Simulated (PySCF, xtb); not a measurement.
Si(H)2(vinyl)2 (C4H8Si), SMILES C=C[SiH2]C=C.

GFN2-xTB in xtb at its own geometry gives an orbital gap of 4.24 eV and a dipole moment of 0.23 D.

Coordinates come from a ωB97X-D3(BJ)/def2-SVP optimisation. One conformer was computed; it need not be the lowest.

What does PBE/def2-TZVP (PySCF) give? (Estimate from the structure and the level; the computed values follow.)

gap 5.00 eV (levels -6.69 and -1.69 eV), dipole 0.72 D.
